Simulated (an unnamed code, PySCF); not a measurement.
Isomers of H4Si2: 1 is [SiH2]=[SiH2], 2 is [SiH][SiH3]; one conformer of each (the lowest of an xTB search), B3LYP-D3(BJ)/def2-TZVP minima.
Isomer 1 (charge 0, multiplicity 1):
| atom | x (Å) | y (Å) | z (Å) |
|---|---|---|---|
| Si | 1.0552 | -0.0018 | 0.2275 |
| Si | -1.0552 | 0.0019 | -0.2275 |
| H | 1.8370 | 1.2382 | 0.0360 |
| H | 1.8489 | -1.2203 | -0.0391 |
| H | -1.8489 | 1.2202 | 0.0391 |
| H | -1.8369 | -1.2382 | -0.0360 |
Isomer 2 (charge 0, multiplicity 1):
```xyz
6

Si     1.675    -0.784    -0.398
Si    -0.583    -0.048    -0.073
H      2.135     0.415     0.421
H     -0.741     1.326    -0.623
H     -0.880     0.004     1.386
H     -1.606    -0.913    -0.713
```

Quantity: the electronic energy of isomer 2 less that of isomer 1.

No zero-point or thermal terms.

Cores are frozen in the correlated methods. CBS(a, b) extrapolates the correlation energy as X⁻³ and adds the Hartree–Fock energy of set b.

The values were computed with the unnamed code (Gaussian basis) for Hartree–Fock, density functionals and correlated methods; PySCF for the dispersion terms. Each number belongs to the level named beside it.

Costs are ratios of core time to PBE/def2-TZVPP (roughly 2.1 s), for whole runs (searches for the state included, and forces where a run took them) on one shared machine, so rough; each difference counts from 32.2 kJ/mol (CCSD(T)/CBS(cc-pV(T+d)Z, cc-pV(Q+d)Z), a level with limits of its own).

A star marks coupled-cluster runs past 200 virtual orbitals, where the program's memory plan changes under this machine's limit, so their costs aren't comparable with smaller runs.

```json
[
 {"level": "PBE/def2-TZVPP", "basis functions": "140", "cost": "×1"},
 {"level": "CCSD(T)/cc-pV(D+d)Z", "basis functions": "66", "cost": "×1"},
 {"level": "BHLYP/def2-TZVPP", "basis functions": "140", "cost": "×1"},
 {"level": "B3LYP/def2-TZVPP", "basis functions": "140", "cost": "×1"},
 {"level": "CAM-B3LYP/def2-TZVPP", "basis functions": "140", "cost": "×2"},
 {"level": "CAM-B3LYP-D3(BJ)/def2-TZVPP", "basis functions": "140", "cost": "×2"},
 {"level": "PBE0/def2-TZVPP", "basis functions": "140", "cost": "×2"},
 {"level": "B2PLYP/def2-TZVPP", "basis functions": "140", "cost": "×2"},
 {"level": "CCSD(T)/cc-pV(T+d)Z", "basis functions": "134", "cost": "×7"},
 {"level": "CCSD(T)/cc-pV(Q+d)Z", "basis functions": "248", "cost": "×400*"}
]
```

Q: With a budget of 10 times the cost of PBE/def2-TZVPP, which level comes closest?

A: PBE0/def2-TZVPP, at 0.5 kJ/mol; next is B2PLYP/def2-TZVPP at -3.1 kJ/mol.

Each difference (kJ/mol): PBE/def2-TZVPP 8.0; CCSD(T)/cc-pV(D+d)Z -7.8; BHLYP/def2-TZVPP -15.3; B3LYP/def2-TZVPP -5.6; CAM-B3LYP/def2-TZVPP -12.6; CAM-B3LYP-D3(BJ)/def2-TZVPP -11.8; PBE0/def2-TZVPP 0.5; B2PLYP/def2-TZVPP -3.1; r2SCAN/def2-TZVPP 12.7; wB97X-V/def2-TZVPP -15.9; CCSD(T)/cc-pV(T+d)Z -4.5; CCSD(T)/cc-pV(Q+d)Z -1.4.

The unnamed code is a program for electronic structure.
